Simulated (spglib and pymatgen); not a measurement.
Simulated powder pattern, Cu Kα, λ = 1.54184 Å (kinematic, ideal powder, no thermal factors, no anomalous dispersion; the 14 strongest lines at most, above 1 %, up to 2θ = 90°):

| 2θ (°) | I/Imax (%) |
|---|---|
| 24.08 | 14 |
| 34.54 | 64 |
| 35.66 | 32 |
| 35.87 | 100 |
| 38.42 | 21 |
| 41.61 | 24 |
| 41.98 | 45 |
| 42.54 | 40 |
| 56.68 | 17 |
| 58.64 | 12 |
| 59.85 | 13 |
| 61.01 | 15 |
| 68.66 | 26 |
| 73.50 | 12 |

Pick the candidate that matches the pattern.
(A) Tm(GeRh)2, I4/mmm (No. 139), a = b = 4.0879 Å, c = 10.2303 Å, α = β = γ = 90.00°
(B) TmGeRh, Pnma (No. 62), a = 6.8044 Å, b = 4.2507 Å, c = 7.4871 Å, α = β = γ = 90.00°
(C) Tm(MnGe)2, I4/mmm (No. 139), a = b = 4.0405 Å, c = 10.9200 Å, α = β = γ = 90.00°
(D) Tm(NiGe)2, I4/mmm (No. 139), a = b = 4.0078 Å, c = 9.6687 Å, α = β = γ = 90.00°

B, TmGeRh, Pnma (No. 62), a = 6.8044 Å, b = 4.2507 Å, c = 7.4871 Å, α = β = γ = 90.00°

Other candidates: Tm(MnGe)2, DFT-relaxed, Materials Project mp-3985; Tm(NiGe)2, DFT-relaxed, Materials Project mp-4195; Tm(GeRh)2, DFT-relaxed, Materials Project mp-570843.

Structure: Materials Project mp-22794, relaxed with DFT. Worked out with spglib and pymatgen to 0.01 Å.
